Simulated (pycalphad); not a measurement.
Computed with pycalphad from the COST 507 light-alloy database (1999), at 1 atm. The database dates from 1999; later assessments differ in places, in temperatures and in the compounds included. Diffusion is slow at the low end, where real alloys seldom reach equilibrium.

Task: How does the equilibrium phase assembly of Cr-5.05Al (at.%) change on cooling from 2350 K to 550 K?

Result: 
```json
[
 {"T (K)": "2178.6", "phases above": "LIQUID", "phases below": "BCC_A2 + LIQUID"},
 {"T (K)": "2177.6", "phases above": "BCC_A2 + LIQUID", "phases below": "BCC_A2"}
]
```
Changes were sought between steps of 75 K, so a narrower field can be missed.

BCC_A2 is bcc.
